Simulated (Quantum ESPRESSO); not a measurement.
```
CELL_PARAMETERS angstrom
      8.15116     0.00000     0.00000
     -4.07558     7.05911     0.00000
      0.00000     0.00000     7.18990
ATOMIC_POSITIONS crystal
  Sr 0.33333 0.66667 0.50000
  Sr 0.66667 0.33333 0.50000
  Ca 0.00000 0.00000 0.00000
  I  0.00000 0.67105 0.75784
  I  0.00000 0.32895 0.24216
  I  0.32895 0.32895 0.75784
  I  0.67105 0.67105 0.24216
  I  0.67105 0.00000 0.75784
  I  0.32895 0.00000 0.24216
```
The geometry is a computed Materials Project entry, not a measured one. It is Sr2CaI6 in P-31m; whether this form has been observed was not checked. Stability against distortions was not tested.

A lattice sum over point charges, one formal value an element (Sr +2, Ca +2, I -1), with no Sternheimer factor, costs far less than a self-consistent run. Taken along the main axis of each site's self-consistent tensor, it gives:

```json
[
 {"site": "Sr (atoms 1, 2)", "V along that axis, point charges (a.u.)": "-0.005"}
]
```

Question: How do the values of a PBE PAW density (pw.x of a modified build of Quantum ESPRESSO, JTH datasets) with the all-electron reconstruction of Petrilli and co-workers compare?

Answer: 
| site | Vzz, PAW (a.u.) | PAW over point charges |
|---|---|---|
| Sr | 0.026 | -5.1 |
Along that axis the sign differs on Sr.  Cores are frozen. Sr, I had no test against all-electron runs. Spin–orbit coupling is left out, a limit on I. Where η passes 0.9 the sign of Vzz means little.
